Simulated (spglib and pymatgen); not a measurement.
```cif
data_Cl8Cs4Mn2
_chemical_formula_sum 'Cs4 Mn2 Cl8'
_space_group_name_H-M_alt 'I4/mmm'
_space_group_IT_number 139
_space_group_name_Hall '-I 4 2'
_cell_length_a 5.14018
_cell_length_b 5.14018
_cell_length_c 16.99053
_cell_angle_alpha 90.000
_cell_angle_beta 90.000
_cell_angle_gamma 90.000
loop_
_atom_site_label
_atom_site_type_symbol
_atom_site_symmetry_multiplicity
_atom_site_Wyckoff_symbol
_atom_site_fract_x
_atom_site_fract_y
_atom_site_fract_z
_atom_site_occupancy
Cs1 Cs 4 e 0.00000 0.00000 0.35680 1
Mn1 Mn 2 a 0.00000 0.00000 0.00000 1
Cl1 Cl 4 e 0.00000 0.00000 0.14852 1
Cl2 Cl 4 c 0.00000 0.50000 0.00000 1
```

Q: Treat the ions as point charges Cs +1, Mn +2, Cl -1: what are the Madelung potentials and the lattice sum per formula unit?

A: Ewald energy -42.03 eV per Cs2MnCl4 (-4055 kJ/mol). Potentials: Cs (4e) -7.36 V, Mn (2a) -17.34 V, Cl (4e) 8.04 V, Cl (4c) 9.28 V (zero of potential: the cell average). This is the point-charge term alone, without repulsion, polarisation or covalency.

Structure: Materials Project mp-1025252, relaxed with DFT. (spglib and pymatgen; tolerance 0.01 Å.)
